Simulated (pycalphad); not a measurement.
Computed with pycalphad from the COST 507 light-alloy database (1999), at 1 atm. The database dates from 1999; later assessments differ in places, in temperatures and in the compounds included. Amounts are mole fractions of atoms. Kinetics are ignored, which matters at the lower temperatures.

Task: Give the equilibrium state of Al-0.26Li-0.24Cu (at.%) at 550 K.

Result: FCC_A1, fraction 0.997, with 0.24 Li, 0.15 Cu at.%; ALCULI_TB, fraction 0.003, with 8.0 Li, 32.0 Cu at.%.

Task: Give the equilibrium state of Al-0.26Li-0.24Cu (at.%) at 400 K.

Result: FCC_A1, fraction 0.992, with 0.14 Li, <0.01 Cu at.%; ALCULI_TB, fraction 0.005, with 8.0 Li, 32.0 Cu at.%; ALCULI_T1, fraction 0.003, with 25.0 Li, 25.0 Cu at.%.

Database names, with the compositions (at.%) that they take in these runs: ALCULI_TB: Al 60 Cu 32 Li 8; ALCULI_T1: Al 50 Li 25 Cu 25. FCC_A1 is fcc.
